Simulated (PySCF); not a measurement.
C3H8ClFSi, SMILES C[Si@H](F)CCCl.

The structure is a stationary point at ωB97X-D3(BJ)/def2-SVP. The structure was generated by enumeration; whether it is a known compound was not checked. The values are those of a single conformer.

Vertical ionisation energy (IE) and electron affinity (EA) in eV. Rows of orbital energies are one-electron estimates. Where ΔSCF, EOM or ADC give a negative EA the extra electron is unbound and the value depends on the basis.

```tsv
level	IE	EA
−ε(HOMO), −ε(LUMO), CAM-B3LYP/def2-TZVP (PySCF)	[?]	[?]
−ε(HOMO), −ε(LUMO), PBE/def2-TZVP (PySCF)	6.92	0.34
```

**Question.** Fill in the missing entries. (Estimate from the structure and the level; the computed values follow.)

**Answer.** 
- −ε(HOMO), −ε(LUMO), CAM-B3LYP/def2-TZVP (PySCF), IE: 9.72
- −ε(HOMO), −ε(LUMO), CAM-B3LYP/def2-TZVP (PySCF), EA: -1.57
